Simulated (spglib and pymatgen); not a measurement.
Sc3FeC4 structure problem

```yaml
crystal:
  lattice:
    - [-1.72149, 2.19300, 5.95606]
    - [1.72149, -2.19300, 5.95606]
    - [1.72149, 2.19300, -5.95606]
  atoms:
    - { symbol: Sc, position: [0.50000, 0.00000, 0.50000] }
    - { symbol: Sc, position: [0.18852, 0.18852, 0.00000] }
    - { symbol: Sc, position: [0.81148, 0.81148, 0.00000] }
    - { symbol: Fe, position: [0.00000, 0.50000, 0.50000] }
    - { symbol: C, position: [0.20953, 0.37635, 0.83318] }
    - { symbol: C, position: [0.79047, 0.62365, 0.16682] }
    - { symbol: C, position: [0.54317, 0.37635, 0.16682] }
    - { symbol: C, position: [0.45683, 0.62365, 0.83318] }
```

### Question
Compute the reciprocal basis b1, b2, b3 (a_i·b_j = 2π δ_ij).

### Answer
rows in 1/Å:
```
0.0000  1.4326  0.5275
1.8249  0.0000  0.5275
1.8249  1.4326  0.0000
```

Zone volume 2.758 Å⁻³.

### Question
Reduce the Γ-centred 8×8×8 Monkhorst–Pack mesh by symmetry and time reversal: how many points are left?

### Answer
95 of 512.

Coordinates from mp-3155 of the Materials Project (computed, not measured). Worked out with spglib and pymatgen to 0.01 Å.
